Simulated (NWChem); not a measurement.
# C4H2N2S; SMILES N#Cc1cncs1

All runs: NWChem. Pople sets run with spherical d functions. All runs use the structure optimised with PBE0/def2-SVP. Solvent water, SMD (1 M gas to 1 M solution), gas-phase geometry.

Problem. Taking M06-2X/6-311G** as the yardstick, which of these has the fewest basis functions while keeping “solvation free energy (kcal/mol)” within 0.5 kcal/mol of it: M06-2X/STO-3G; M06-2X/6-31G*; M06-2X/3-21G?

Solution. M06-2X/3-21G.
```
level            basis functions  solvation free energy (kcal/mol)  relative time (rough)
---------------  ---------------  --------------------------------  ---------------------
M06-2X/STO-3G                 41                              -2.3                      1
M06-2X/3-21G                  71                              -4.7                      1
M06-2X/6-31G*                106                              -4.7                      4
M06-2X/6-311G**              146                              -5.1                      6
```

The yardstick is one finite set, not the basis-set limit.
